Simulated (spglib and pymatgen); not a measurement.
**Tb$_{2}$Ga$_{8}$Co: one structure**

Input:

```
CELL_PARAMETERS angstrom
      4.19818     0.00000     0.00000
      0.00000     4.19818     0.00000
      0.00000     0.00000    11.05348
ATOMIC_POSITIONS crystal
  Tb 0.00000 0.00000 0.69497
  Tb 0.00000 0.00000 0.30503
  Ga 0.50000 0.00000 0.88533
  Ga 0.50000 0.00000 0.11467
  Ga 0.00000 0.50000 0.88533
  Ga 0.00000 0.50000 0.11467
  Ga 0.50000 0.00000 0.50000
  Ga 0.00000 0.50000 0.50000
  Ga 0.50000 0.50000 0.69517
  Ga 0.50000 0.50000 0.30483
  Co 0.00000 0.00000 0.00000
```

### Question
Reduce this cell to its standard setting and name the space group.

### Answer
Tetragonal, point group 4/mmm, Pearson symbol tP11; the primitive cell holds 11 atoms. Sites, in one of the equivalent choices of origin:

Space group P4/mmm (No. 123); a = 4.198 Å, b = 4.198 Å, c = 11.053 Å, α = 90.00°, β = 90.00°, γ = 90.00°

```tsv
atom	site	symmetry	x	y	z
Tb	2g	4mm	0.0000	0.0000	0.3050
Ga	4i	2mm.	0.0000	0.5000	0.1147
Ga	2e	mmm.	0.0000	0.5000	0.5000
Ga	2h	4mm	0.5000	0.5000	0.3048
Co	1a	4/mmm	0.0000	0.0000	0.0000
```

Coordinates from mp-1095624 of the Materials Project (computed, not measured). By spglib and pymatgen, symprec 0.01 Å.
